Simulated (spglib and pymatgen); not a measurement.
```cif
data_Cl24Li4Rb8V4
_chemical_formula_sum 'Rb8 Li4 V4 Cl24'
_space_group_name_H-M_alt 'Fm-3m'
_space_group_IT_number 225
_space_group_name_Hall '-F 4 2 3'
_cell_length_a 10.02987
_cell_length_b 10.02987
_cell_length_c 10.02987
_cell_angle_alpha 90.000
_cell_angle_beta 90.000
_cell_angle_gamma 90.000
loop_
_atom_site_label
_atom_site_type_symbol
_atom_site_symmetry_multiplicity
_atom_site_Wyckoff_symbol
_atom_site_fract_x
_atom_site_fract_y
_atom_site_fract_z
_atom_site_occupancy
Rb1 Rb 8 c 0.25000 0.25000 0.25000 1
Li1 Li 4 b 0.50000 0.50000 0.50000 1
V1 V 4 a 0.00000 0.00000 0.00000 1
Cl1 Cl 24 e 0.00000 0.00000 0.23980 1
```

Question: How many optical modes are there at Γ, of which symmetry, and which show in IR and Raman spectra?

Answer: Point group m-3m, 10 atoms in the primitive cell, 30 modes. Γ = A1g + Eg + T1g + 2T2g + 5T1u + T2u. Acoustic: T1u. IR active: 4T1u. Raman active: A1g + Eg + 2T2g. Silent: T1g + T2u. (Labels as in phonopy's character tables, standard setting.)

Structure: Materials Project mp-1206403, relaxed with DFT. By spglib and pymatgen, symprec 0.01 Å.
